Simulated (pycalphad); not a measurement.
Computed with pycalphad from the COST 507 light-alloy database (1999), at 1 atm. The database dates from 1999; later assessments differ in places, in temperatures and in the compounds included. Kinetics are ignored, which matters at the lower temperatures.

How does the equilibrium phase assembly of Al-5.364Cu (wt.%) change on cooling from 827 °C to 127 °C?


```
T (°C)  phases above      phases below
------  ------------  ----------------
646.1         liquid      fcc + liquid
552.4   fcc + liquid               fcc
539.4            fcc  ALCU_THETA + fcc
```
Changes were sought between steps of 25 K, so a narrower field can be missed.

Database names, with the compositions (at.%) that they take in these runs: ALCU_THETA: Al 67 Cu 32.
